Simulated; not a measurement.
# 7Li NMR of paramagnetic LiMnF3

Aim: the shifts that the unpaired electrons of Mn give to the NMR lines of 7Li and 19F in LiMnF3 at 298 K.

Main program and level: unnamed code; DFT, r2SCAN, plane-wave PAW, default files (PAW set soft_2), collinear spin, scalar-relativistic.

### Step 1. Set-up

Symmetry: R-3, No. 148, trigonal system. The conventional cell has a = 5.370 Å, b = 5.370 Å, c = 14.214 Å, α = 90.00°, β = 90.00°, γ = 120.00°. Nearest to Mn lie 6 F at 2.09 to 2.19 Å. Nearest to F lie 2 Li at 2.04 to 2.24 Å and 2 Mn at 2.09 to 2.19 Å. Li has 6 F at 2.04 to 2.24 Å nearest. Farther neighbours and most contacts between anions are not listed.

Structure file:

```cif
data_structure
_symmetry_space_group_name_H-M 'R-3:H'
_symmetry_Int_Tables_number 148
_cell_length_a 5.3700
_cell_length_b 5.3700
_cell_length_c 14.2139
_cell_angle_alpha 90.000
_cell_angle_beta 90.000
_cell_angle_gamma 120.000
_cell_volume 354.97
loop_
_atom_site_label
_atom_site_type_symbol
_atom_site_symmetry_multiplicity
_atom_site_Wyckoff_symbol
_atom_site_fract_x
_atom_site_fract_y
_atom_site_fract_z
_atom_site_occupancy
Mn1 Mn 6 c 0.33333 0.66667 0.02091 1
F1 F 18 f 0.67227 0.03307 0.08241 1
Li1 Li 6 c 0.66667 0.33333 0.19089 1
```

The cell is a computed entry of the Materials Project; it need not be the form that is stable at ambient conditions. The atoms were relaxed beforehand at this level of theory at fixed cell, with all moments parallel.

### Step 2. All moments parallel

With all Mn moments parallel, the spin density at each nucleus is that of the fully magnetised paramagnet.

input.yaml

```yaml
crystal:
  lattice:
    - [2.6850085914, 1.550190433, 4.7379608915]
    - [-2.6850085914, 1.550190433, 4.7379608915]
    - [0.0, -3.100380866, 4.7379608915]
  atoms:
    - { symbol: Mn, position: [0.3542422693, 0.3542422693, 0.3542422693], spin: 5.0 }
    - { symbol: Mn, position: [0.6457577307, 0.6457577307, 0.6457577307], spin: 5.0 }
    - { symbol: F, position: [0.7546789429, 0.4432161562, 0.0493467185] }
    - { symbol: F, position: [0.9506532815, 0.2453210571, 0.5567838438] }
    - { symbol: F, position: [0.5567838438, 0.9506532815, 0.2453210571] }
    - { symbol: F, position: [0.4432161562, 0.0493467185, 0.7546789429] }
    - { symbol: F, position: [0.0493467185, 0.7546789429, 0.4432161562] }
    - { symbol: F, position: [0.2453210571, 0.5567838438, 0.9506532815] }
    - { symbol: Li, position: [0.8575543805, 0.8575543805, 0.8575543805] }
    - { symbol: Li, position: [0.1424456195, 0.1424456195, 0.1424456195] }
magnetization:
  spin_polarized: true
kpoints:
  mp_grid: { grid: [6, 6, 6] }
scf:
  lower_state_search: "off"
  occupations: { method: fermi_dirac, width: 0.02 }
hamiltonian:
  xc: r2scan
output:
  efg:
    contact_densities: true
    quadrupole_moments_barn: { Mn: 0.33, Li: -0.0401 }
  forces: false
  write_density: true
  write_potential: true
  elf: true
  volumetric_format: npy
```

Run with:

```bash
$ dft run input.yaml --threads 4 --pin off --max-ram 8192MiB --backend cpu --events-out ev --progress --plain --runs-dir out
```

Numbers of over 12 decimals in the logs are rounded to 6 here.

Log:

```text
[a pick of lines, long numbers rounded; other set-up, energy and force rows are left out]
Functional definition: r2SCAN
Crystal: 10 atoms, lattice volume = 118.324 Å³
Basis set: ecut = 500 eV, 2999 PW (Γ), exchange–correlation on 180×180×180 points (64 copies of the dense FFT grid, shifted against one another)
Symmetry: 6 space group operations
Magnetic group: BNS 148.17 (UNI 1247), of the structure as read, at distance tolerance 4.9e-5 Å
k-points: 40 of 216
Functional: x = r2scan, c = r2scan; τ floored in thin density (d = 2e-4 eV/Å³)
SCF iter   1: F=-12558.501538 eV  HF=-13132.973322 eV  |F-HF|=5.74e2  |Δ(HF+E_count)|=         —  Δρ=5.31e-1 (↑1.90e-1 ↓5.31e-1)  dr2=6.16e2  dr2_τ=2.56e0  dr2_m=4.03e1  M=2.538 μB ∫|m|=2.549 μB  β_m=0.30  ethr=3.10e-3  ⟨swp⟩=6.2  Hψ=16900  notcnv=0  defer=8
preconditioner: auto → Kerker (q_TF=auto, 2.545 Å⁻¹)  [metal: Δε(μ)=0.001 eV  Ē_g=15.198 eV  σ=0.020 eV  W_gap=0.02  n_scr=26 (ndim 8)  ℏωp=26.0 eV  f_vac=0.009  D(μ)=19.44/eV (n_scr^D=326)]
SCF iter   2: F=-13080.463087 eV  HF=-13088.554771 eV  |F-HF|=8.09e0  |Δ(HF+E_count)|=    4.44e1  Δρ=7.34e-2 (↑7.21e-2 ↓7.34e-2)  dr2=1.24e1  dr2_τ=1.95e0  dr2_m=1.84e-1  M=10.000 μB ∫|m|=10.000 μB  β_m=0.30  ethr=3.10e-3  ⟨swp⟩=4.4  Hψ=13571  notcnv=0  defer=483  κ⁻¹=1.0e0(r=1)
preconditioner: auto → Resta (q_TF=auto, 2.545 Å⁻¹)  ε∞=4.1  [insulator: Δε(μ)=2.486 eV  Ē_g=13.129 eV  σ=0.020 eV  W_gap=1.00  n_scr=26 (ndim 8)  ℏωp=23.2 eV  f_vac=0.005  D(μ)=0.00/eV (n_scr^D=0)  ε∞_Penn≈4.1]
SCF iter   3: F=-13086.649295 eV  HF=-13087.921158 eV  |F-HF|=1.27e0  |Δ(HF+E_count)|=   6.34e-1  Δρ=4.15e-2 (↑3.62e-2 ↓4.15e-2)  dr2=3.48e0  dr2_τ=1.05e-1  dr2_m=1.67e-1  M=10.000 μB ∫|m|=10.001 μB  β_m=1.20  ethr=3.10e-3  ⟨swp⟩=2.6  Hψ=9351  notcnv=0  defer=505
SCF iter   4: F=-13088.357657 eV  HF=-13088.003805 eV  |F-HF|=3.54e-1  |Δ(HF+E_count)|=   8.26e-2  Δρ=1.87e-2 (↑1.87e-2 ↓1.84e-2)  dr2=9.92e-1  dr2_τ=2.71e-2  dr2_m=4.32e-3  M=10.000 μB ∫|m|=10.014 μB  β_m=1.20  ethr=3.10e-3  ⟨swp⟩=2.7  Hψ=9031  notcnv=0  defer=529  κ⁻¹=1.0e0(r=1)
SCF iter   5: F=-13088.798754 eV  HF=-13088.573246 eV  |F-HF|=2.26e-1  |Δ(HF+E_count)|=   5.69e-1  Δρ=8.95e-3 (↑8.19e-3 ↓8.95e-3)  dr2=2.78e-1  dr2_τ=4.03e-3  dr2_m=9.86e-3  M=10.000 μB ∫|m|=10.021 μB  β_m=1.20  ethr=1.27e-3  ⟨swp⟩=2.4  Hψ=8643  notcnv=0  defer=537  κ⁻¹=8.2e-2(r=2)
SCF iter   6: F=-13088.873253 eV  HF=-13088.771219 eV  |F-HF|=1.02e-1  |Δ(HF+E_count)|=   1.98e-1  Δρ=5.81e-3 (↑5.81e-3 ↓5.05e-3)  dr2=1.20e-1  dr2_τ=1.58e-3  dr2_m=2.68e-3  M=10.000 μB ∫|m|=10.020 μB  β_m=1.20  ethr=3.57e-4  ⟨swp⟩=2.6  Hψ=6957  notcnv=0  defer=537  κ⁻¹=3.0e-2(r=3)
SCF iter   7: F=-13088.912738 eV  HF=-13088.917473 eV  |F-HF|=4.73e-3  |Δ(HF+E_count)|=   1.46e-1  Δρ=2.61e-3 (↑2.61e-3 ↓1.67e-3)  dr2=1.39e-2  dr2_τ=3.08e-4  dr2_m=6.89e-4  M=10.000 μB ∫|m|=10.017 μB  β_m=1.20  ethr=1.54e-4  ⟨swp⟩=3.0  Hψ=8476  notcnv=0  defer=537  κ⁻¹=3.0e-3(r=4)
SCF iter   8: F=-13088.912999 eV  HF=-13088.915909 eV  |F-HF|=2.91e-3  |Δ(HF+E_count)|=   1.56e-3  Δρ=1.61e-3 (↑1.61e-3 ↓1.45e-3)  dr2=7.22e-3  dr2_τ=1.61e-4  dr2_m=1.69e-5  M=10.000 μB ∫|m|=10.017 μB  β_m=1.20  ethr=1.78e-5  ⟨swp⟩=2.0  Hψ=6677  notcnv=0  defer=536  κ⁻¹=4.5e-4(r=5)
SCF iter   9: F=-13088.914864 eV  HF=-13088.914389 eV  |F-HF|=4.74e-4  |Δ(HF+E_count)|=   1.52e-3  Δρ=4.10e-4 (↑4.10e-4 ↓2.59e-4)  dr2=3.17e-4  dr2_τ=7.61e-6  dr2_m=3.30e-5  M=10.000 μB ∫|m|=10.016 μB  β_m=1.20  ethr=9.26e-6  ⟨swp⟩=2.5  Hψ=8198  notcnv=0  defer=536  κ⁻¹=7.9e-5(r=6)
SCF iter  10: F=-13088.914923 eV  HF=-13088.914630 eV  |F-HF|=2.93e-4  |Δ(HF+E_count)|=   2.41e-4  Δρ=3.50e-4 (↑3.50e-4 ↓2.58e-4)  dr2=2.27e-4  dr2_τ=3.43e-6  dr2_m=4.40e-6  M=10.000 μB ∫|m|=10.016 μB  β_m=1.20  ethr=4.06e-7  ⟨swp⟩=2.5  Hψ=7370  notcnv=0  defer=536  κ⁻¹=6.1e-6(r=7)
SCF iter  11: F=-13088.914937 eV  HF=-13088.914771 eV  |F-HF|=1.66e-4  |Δ(HF+E_count)|=   1.41e-4  Δρ=1.92e-4 (↑1.92e-4 ↓1.79e-4)  dr2=8.53e-5  dr2_τ=2.16e-6  dr2_m=1.76e-7  M=10.000 μB ∫|m|=10.016 μB  β_m=1.20  ethr=2.91e-7  ⟨swp⟩=2.0  Hψ=7407  notcnv=0  defer=536  κ⁻¹=4.0e-6(r=8)
SCF iter  12: F=-13088.915045 eV  HF=-13088.915049 eV  |F-HF|=4.73e-6  |Δ(HF+E_count)|=   2.78e-4  Δρ=1.03e-4 (↑1.03e-4 ↓6.51e-5)  dr2=1.34e-5  dr2_τ=2.76e-7  dr2_m=1.39e-6  M=10.000 μB ∫|m|=10.016 μB  β_m=1.20  ethr=1.09e-7  ⟨swp⟩=2.0  Hψ=7054  notcnv=0  defer=536  κ⁻¹=2.3e-6(r=8)
SCF iter  13: F=-13088.915051 eV  HF=-13088.915041 eV  |F-HF|=9.78e-6  |Δ(HF+E_count)|=   8.34e-6  Δρ=3.74e-5 (↑3.74e-5 ↓3.02e-5)  dr2=2.34e-6  dr2_τ=5.59e-8  dr2_m=5.79e-8  M=10.000 μB ∫|m|=10.016 μB  β_m=1.20  ethr=1.72e-8  ⟨swp⟩=2.0  Hψ=7313  notcnv=0  defer=536  κ⁻¹=2.0e-6(r=8)
SCF iter  14: F=-13088.915051 eV  HF=-13088.915050 eV  |F-HF|=1.92e-6  |Δ(HF+E_count)|=   8.59e-6  Δρ=1.79e-5 (↑1.79e-5 ↓1.48e-5)  dr2=6.39e-7  dr2_τ=1.46e-8  dr2_m=1.93e-8  M=10.000 μB ∫|m|=10.016 μB  β_m=1.20  ethr=3.00e-9  ⟨swp⟩=2.0  Hψ=5854  notcnv=0  defer=536  κ⁻¹=1.8e-6(r=8)
SCF iter  15: F=-13088.915052 eV  HF=-13088.915051 eV  |F-HF|=1.71e-7  |Δ(HF+E_count)|=   1.95e-6  Δρ=5.46e-6 (↑5.46e-6 ↓5.19e-6)  dr2=5.39e-8  dr2_τ=1.80e-9  dr2_m=6.80e-10  M=10.000 μB ∫|m|=10.016 μB  β_m=1.20  ethr=1.28e-10  ⟨swp⟩=8.9  Hψ=20228  notcnv=0  κ⁻¹=2.5e-6(r=8)
SCF iter  16: F=-13088.915052 eV  HF=-13088.915052 eV  |F-HF|=3.96e-8  |Δ(HF+E_count)|=   1.40e-7  Δρ=3.16e-6 (↑3.16e-6 ↓2.93e-6)  dr2=2.22e-8  dr2_τ=7.40e-10  dr2_m=5.61e-10  M=10.000 μB ∫|m|=10.016 μB  β_m=1.20  ethr=6.91e-11  ⟨swp⟩=3.1  Hψ=10508  notcnv=0  κ⁻¹=9.9e-7(r=8)
SCF iter  17: F=-13088.915052 eV  HF=-13088.915052 eV  |F-HF|=5.41e-9  |Δ(HF+E_count)|=   5.37e-8  Δρ=1.06e-6 (↑1.06e-6 ↓9.77e-7)  dr2=3.05e-9  dr2_τ=7.95e-11  dr2_m=1.05e-10  M=10.000 μB ∫|m|=10.016 μB  ethr=2.85e-11  ⟨swp⟩=3.6  Hψ=10218  notcnv=0
SCF 1 converged in 17 iterations: F = -13088.915052 eV  dr2 = 3.05e-9
SCF converged after 17 iterations
Magnetization: 10.0000 μB (44.0000 up, 34.0000 down)
Absolute magnetization: 10.0162 μB (∫|ρ↑−ρ↓|, with the PAW one-centre terms)
Per-site moments (μB) at R_I (Å): [(4.214882, 0.862032), (4.214882, 0.862032), (0.065458, 0.842302), (0.065458, 0.842302), (0.065458, 0.842302), (0.065458, 0.842302), (0.065458, 0.842302), (0.065458, 0.842302), (0.00165605, 0.842302), (0.00165605, 0.842302)]
Free energy (F): -13088.915052 eV
Fermi energy:    6.292689 eV
--- PAW observables at the nuclei: V_zz in 10²¹ V/m², potentials from the cell's mean, atoms counted from 1 ---
  atom   1  Mn V_zz =    +1.737068   η = 0.0000   by run symmetry: allowed   C_q = +13.8607 MHz
            electrostatic potential = -3024.896767 V   contact ρ = 87682.095632 e/Å³   contact ρ_s (e/Å³): all electrons -4.521869, valence +6.023812
  atom   2  Mn V_zz =    +1.737068   η = 0.0000   by run symmetry: allowed   C_q = +13.8607 MHz
            electrostatic potential = -3024.896767 V   contact ρ = 87682.095632 e/Å³   contact ρ_s (e/Å³): all electrons -4.521869, valence +6.023812
  atom   3  F  V_zz =    -3.769930   η = 0.2820   by run symmetry: allowed
            electrostatic potential = -736.118814 V   contact ρ = 3119.876606 e/Å³   contact ρ_s (e/Å³): all electrons +0.888287, valence +1.076697
  atom   4  F  V_zz =    -3.769930   η = 0.2820   by run symmetry: allowed
            electrostatic potential = -736.118814 V   contact ρ = 3119.876606 e/Å³   contact ρ_s (e/Å³): all electrons +0.888287, valence +1.076697
  atom   5  F  V_zz =    -3.769930   η = 0.2820   by run symmetry: allowed
            electrostatic potential = -736.118814 V   contact ρ = 3119.876606 e/Å³   contact ρ_s (e/Å³): all electrons +0.888287, valence +1.076697
  atom   6  F  V_zz =    -3.769930   η = 0.2820   by run symmetry: allowed
            electrostatic potential = -736.118814 V   contact ρ = 3119.876606 e/Å³   contact ρ_s (e/Å³): all electrons +0.888287, valence +1.076697
  atom   7  F  V_zz =    -3.769930   η = 0.2820   by run symmetry: allowed
            electrostatic potential = -736.118814 V   contact ρ = 3119.876606 e/Å³   contact ρ_s (e/Å³): all electrons +0.888287, valence +1.076697
  atom   8  F  V_zz =    -3.769930   η = 0.2820   by run symmetry: allowed
            electrostatic potential = -736.118814 V   contact ρ = 3119.876606 e/Å³   contact ρ_s (e/Å³): all electrons +0.888287, valence +1.076697
  atom   9  Li V_zz =    +0.064349   η = 0.0000   by run symmetry: allowed   C_q = -0.0624 MHz
            electrostatic potential = -167.796463 V   contact ρ = 93.873800 e/Å³   contact ρ_s (e/Å³): all electrons +0.009533, valence +0.008464
  atom  10  Li V_zz =    +0.064349   η = 0.0000   by run symmetry: allowed   C_q = -0.0624 MHz
            electrostatic potential = -167.796463 V   contact ρ = 93.873800 e/Å³   contact ρ_s (e/Å³): all electrons +0.009533, valence +0.008464
--- Band table (eV; the first three rows and the last of 80) ---
  k-point 0 ↑: bands = ["-79.0001", "-78.9972", "-46.5254", "-46.5215", "-46.5140", "-46.5140", "-46.4938", "-46.4938", "-40.9324", "-40.9246", "-19.9317", "-19.4752", "-19.4736", "-19.4736", "-19.4399", "-19.4399", "-1.6783", "-1.2926", "-1.2926", "-1.2432", "-1.0643", "-1.0643", "-0.7359", "-0.5112", "-0.5112", "-0.1925", "-0.0670", "-0.0670", "0.1766", "0.6866", "0.6866", "0.7632", "0.7632", "0.9144", "3.3475", "3.3475", "3.3717", "3.4264", "3.5367", "3.5367", "4.4963", "4.4963", "4.6094", "4.6094", "7.8191", "12.6877", "14.4189", "15.0498", "15.2047", "15.2047", "15.4807", "15.7443", "15.7443", "16.6642"]
  k-point 1 ↑: bands = ["-78.9999", "-78.9974", "-46.5253", "-46.5218", "-46.5144", "-46.5128", "-46.4947", "-46.4934", "-40.9319", "-40.9251", "-19.9017", "-19.5178", "-19.4813", "-19.4572", "-19.4416", "-19.4363", "-1.6329", "-1.4990", "-1.2885", "-1.1455", "-1.0642", "-1.0389", "-0.7007", "-0.4967", "-0.4547", "-0.1954", "-0.0417", "0.1036", "0.1979", "0.5109", "0.5750", "0.7232", "0.7870", "0.8908", "3.2877", "3.3519", "3.3566", "3.4866", "3.5228", "3.5485", "4.4501", "4.4892", "4.6093", "4.6188", "8.1648", "12.8113", "13.7044", "14.3043", "14.6627", "15.2382", "15.5982", "16.0191", "16.3180", "16.7063"]
  k-point 2 ↑: bands = ["-78.9995", "-78.9978", "-46.5250", "-46.5226", "-46.5152", "-46.5100", "-46.4970", "-46.4926", "-40.9308", "-40.9262", "-19.8210", "-19.5972", "-19.4941", "-19.4517", "-19.4460", "-19.4299", "-1.7248", "-1.4966", "-1.2183", "-1.1890", "-1.0312", "-0.9071", "-0.7052", "-0.4887", "-0.3468", "-0.2342", "0.0767", "0.1342", "0.2174", "0.3439", "0.4689", "0.6686", "0.7749", "0.8351", "3.2273", "3.2902", "3.3668", "3.4933", "3.5586", "3.5816", "4.3951", "4.4644", "4.6009", "4.6217", "9.0536", "11.9967", "13.4351", "13.8977", "14.2276", "14.8926", "15.6535", "16.1720", "16.5492", "16.9327"]
  k-point 39 ↓: bands = ["-72.4266", "-72.4229", "-40.9298", "-40.9222", "-40.0044", "-39.9959", "-39.9816", "-39.9816", "-39.9518", "-39.9518", "-19.6236", "-19.4863", "-19.3198", "-19.3198", "-19.2805", "-19.2805", "-0.9879", "-0.6441", "-0.6441", "-0.6411", "-0.6239", "-0.6239", "-0.4998", "-0.0672", "0.0843", "0.0843", "0.2280", "0.2280", "0.3269", "0.4158", "0.8639", "0.8639", "0.8805", "0.8805", "9.0562", "9.0562", "9.0707", "9.1590", "9.1590", "9.1722", "10.0746", "10.0746", "10.1176", "10.1176", "10.5733", "11.2481", "15.5896", "15.5896", "15.9890", "16.0564", "16.0564", "16.4491", "18.2459", "18.3166"]
```

Elapsed: 57 s, on 4 threads of Arm Neoverse N1, shared host; peak memory 1.1 GiB.

The cell holds 10.00 μB on 2 Mn, so S = 2.50. The contact field is B = (2μ₀/3) μB ρ_s, 7.769 T for 1 e/Å³, and A_iso = γB/(2πS) sums over all ions. The valence part leaves out the polarisation of the shells that the files keep in the core (H has none; for Li and Na most or all inner electrons count as valence):

| site | atom | atoms in cell | links to Mn | field (T) | valence part (T) | A_iso (MHz) |
| --- | --- | --- | --- | --- | --- | --- |
| Li | 9 | 2 | 10 Mn through links of 86° (3), 118° (3) and 130 to 132° (6) | 0.0741 | 0.0658 | 0.490 |
| F | 3 | 6 | bonded to 2 Mn at 2.09 to 2.19 Å | 6.90 | 8.37 | 111 |

Spin density in the ac plane of the conventional cell at fractional y = 0.006, with atoms of Mn and F and Li within 0.2 Å of it.

Values in e/Å³, 24 rows by 15 columns, each cell a mean:
```
0.0 0.0 0.0 0.0 0.0 0.0 0.0 0.0 0.0 0.0 0.0 0.0 0.0 0.0 0.0
0.0 0.0 0.0 0.0 0.1 0.1 0.1 0.0 0.0 0.0 0.0 0.0 0.0 0.0 0.0
0.0 0.0 0.0 0.0 0.0 0.1 0.0 0.0 0.0 0.0 0.0 0.0 0.0 0.0 0.0
0.0 0.0 0.0 0.0 0.0 0.0 0.0 0.0 0.0 0.0 0.0 0.0 0.0 0.0 0.0
0.0 0.0 0.0 0.0 0.0 0.0 0.0 0.0 0.0 0.0 0.0 0.0 0.0 0.0 0.0
0.0 0.0 0.0 0.0 0.0 0.0 0.0 0.0 0.0 0.0 0.1 0.1 0.0 0.0 0.0
0.1 0.1 0.0 0.0 0.0 0.0 0.0 0.0 0.0 0.0 0.1 0.1 0.0 0.0 0.1
2.5 1.1 0.2 0.0 0.0 0.0 0.0 0.0 0.0 0.0 0.0 0.0 0.1 0.5 1.8
7.0 2.7 0.4 0.1 0.0 0.0 0.0 0.0 0.0 0.0 0.0 0.0 0.2 1.1 4.8
1.2 0.6 0.1 0.0 0.1 0.1 0.1 0.0 0.0 0.0 0.0 0.0 0.1 0.3 0.9
0.1 0.0 0.0 0.0 0.0 0.1 0.0 0.0 0.0 0.0 0.0 0.0 0.0 0.0 0.1
0.0 0.0 0.0 0.0 0.0 0.0 0.0 0.0 0.0 0.0 0.0 0.0 0.0 0.0 0.0
0.0 0.0 0.0 0.0 0.0 0.0 0.0 0.0 0.0 0.0 0.0 0.0 0.0 0.0 0.0
0.1 0.1 0.0 0.0 0.0 0.0 0.0 0.0 0.0 0.1 0.1 0.0 0.0 0.0 0.1
2.6 1.1 0.3 0.1 0.0 0.0 0.0 0.0 0.0 0.1 0.1 0.0 0.1 0.5 1.9
7.0 2.7 0.5 0.1 0.0 0.0 0.0 0.0 0.0 0.0 0.0 0.0 0.2 1.1 4.8
1.1 0.5 0.1 0.0 0.0 0.0 0.0 0.0 0.0 0.0 0.0 0.0 0.1 0.3 0.8
0.1 0.0 0.0 0.0 0.2 0.1 0.0 0.0 0.0 0.0 0.0 0.0 0.0 0.0 0.0
0.0 0.0 0.0 0.0 0.1 0.1 0.0 0.0 0.0 0.0 0.0 0.0 0.0 0.0 0.0
0.0 0.0 0.0 0.0 0.0 0.0 0.0 0.0 0.0 0.0 0.0 0.0 0.0 0.0 0.0
0.0 0.0 0.0 0.0 0.0 0.0 0.0 0.0 0.0 0.0 0.0 0.0 0.0 0.0 0.0
0.0 0.0 0.0 0.0 0.0 0.0 0.0 0.0 0.0 0.1 0.1 0.0 0.0 0.0 0.0
0.0 0.0 0.0 0.0 0.0 0.0 0.0 0.0 0.0 0.1 0.1 0.0 0.0 0.0 0.0
0.0 0.0 0.0 0.0 0.0 0.0 0.0 0.0 0.0 0.0 0.0 0.0 0.0 0.0 0.0
```
Columns run along a (5.4 Å), rows up along c (14.2 Å), edges of the conventional cell, whose origin can differ from the input's. Atoms in or near the plane, at fractional coordinates: Mn at (0.00, 0.35), Mn at (0.00, 0.65), F at (0.67, 0.08), F at (0.37, 0.58), F at (0.31, 0.25), F at (0.69, 0.75), F at (0.63, 0.42), F at (0.33, 0.92), Li at (0.00, 0.86), Li at (0.00, 0.14).

[end of part 1 of 2]

[Logs are printed without paths, hosts, clocks, repeated set-up lines and the standing remarks that a program may print on its own settings, such as how far it seeks lower states.]

[Hosts, paths, dates, database ids (printed as entryN), source tags and the programs' standing remarks are cut or masked in the printed files.]
